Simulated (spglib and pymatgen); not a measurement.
## La(NiSn)2 in P4/nmm

Space group P4/nmm, origin choice 1 (No. 129); a = 4.453 Å, b = 4.453 Å, c = 10.246 Å, α = 90.00°, β = 90.00°, γ = 90.00°

```json
[
 {"atom": "La", "site": "2c", "symmetry": "4mm", "x": "0.0000", "y": "0.5000", "z": "0.2409"},
 {"atom": "Ni", "site": "2a", "symmetry": "-4m2", "x": "0.0000", "y": "0.0000", "z": "0.0000"},
 {"atom": "Ni", "site": "2c", "symmetry": "4mm", "x": "0.5000", "y": "0.0000", "z": "0.3717"},
 {"atom": "Sn", "site": "2b", "symmetry": "-4m2", "x": "0.5000", "y": "0.5000", "z": "0.5000"},
 {"atom": "Sn", "site": "2c", "symmetry": "4mm", "x": "0.5000", "y": "0.0000", "z": "0.1235"}
]
```

In the conventional cell, repeated periodically, the Ni atom at (0.0000, 0.0000, 0.0000) of the first cell is replaced by Sc; no atom relaxes.

What space group results, and how do the sites split?

Tetragonal, point group -42m (order 8, from 16), Pearson symbol tP10. Geometry alone; nothing is said of energy. Sites in one of the equivalent settings:

Space group P-4m2 (No. 115); a = 4.4535 Å, b = 4.4535 Å, c = 10.2463 Å, α = 90.00°, β = 90.00°, γ = 90.00°

| atom | site | symmetry | x | y | z |
|---|---|---|---|---|---|
| La | 2g | 2mm. | 0.0000 | 0.5000 | 0.2409 |
| Sc | 1a | -4m2 | 0.0000 | 0.0000 | 0.0000 |
| Ni | 1b | -4m2 | 0.5000 | 0.5000 | 0.0000 |
| Ni | 2g | 2mm. | 0.5000 | 0.0000 | 0.3717 |
| Sn | 1d | -4m2 | 0.0000 | 0.0000 | 0.5000 |
| Sn | 1c | -4m2 | 0.5000 | 0.5000 | 0.5000 |
| Sn | 2g | 2mm. | 0.5000 | 0.0000 | 0.1235 |

Structure: Materials Project mp-1078717, relaxed with DFT. Worked out with spglib and pymatgen to 0.01 Å.
